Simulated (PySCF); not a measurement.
Gas-phase reaction: 3 CH2Cl2 + 2 C2H2 (acetylene) ⇌ 2 CH3CCl3 + C3H4 (propyne)

Computed with PySCF and rigid-rotor harmonic-oscillator thermochemistry at 1 bar. † marks an energy on the PBE0/def2-TZVP geometry and frequencies; other levels use their own. CCSD(T) freezes the core. 6-31G* has spherical d functions here. All species are closed-shell singlets. B3LYP is the form with VWN-RPA correlation. CCSD(T) isn't extrapolated to the basis-set limit; its ΔH°(298 K) is -319.4 kJ in def2-SVP and -273.4 kJ in def2-TZVPP. The harmonic model lacks anharmonicity and excited electronic states, which grow with temperature; levels with a mode under 35 cm⁻¹ are left out. Internal rotation in CH3CCl3 is treated as a harmonic vibration of one conformer, which makes the entropy rough.

```json
[
 {"level": "B3LYP/6-31G*", "ΔE electronic, kJ": "-293", "ΔH°(298 K), kJ": "-277", "ΔS°(298 K), J/K": "-328", "ΔG°(800 K), kJ": "-17"},
 {"level": "B3LYP/def2-TZVP†", "ΔE electronic, kJ": "-251", "ΔH°(298 K), kJ": "-236", "ΔS°(298 K), J/K": "-325", "ΔG°(800 K), kJ": "22"},
 {"level": "CCSD(T)/def2-SVP†", "ΔE electronic, kJ": "-334", "ΔH°(298 K), kJ": "-319", "ΔS°(298 K), J/K": "-325", "ΔG°(800 K), kJ": "-62"},
 {"level": "CCSD(T)/def2-TZVPP†", "ΔE electronic, kJ": "-288", "ΔH°(298 K), kJ": "-273", "ΔS°(298 K), J/K": "-325", "ΔG°(800 K), kJ": "-16"},
 {"level": "HF/def2-TZVP†", "ΔE electronic, kJ": "-212", "ΔH°(298 K), kJ": "-197", "ΔS°(298 K), J/K": "-325", "ΔG°(800 K), kJ": "60"},
 {"level": "M06-2X/def2-TZVP†", "ΔE electronic, kJ": "-294", "ΔH°(298 K), kJ": "-280", "ΔS°(298 K), J/K": "-325", "ΔG°(800 K), kJ": "-22"},
 {"level": "PBE/def2-TZVP†", "ΔE electronic, kJ": "-303", "ΔH°(298 K), kJ": "-288", "ΔS°(298 K), J/K": "-325", "ΔG°(800 K), kJ": "-31"},
 {"level": "LDA/def2-TZVP†", "ΔE electronic, kJ": "-415", "ΔH°(298 K), kJ": "-400", "ΔS°(298 K), J/K": "-325", "ΔG°(800 K), kJ": "-142"}
]
```
ΔH° is lowest at LDA/def2-TZVP† and highest at HF/def2-TZVP†. No reference value is set beside these.
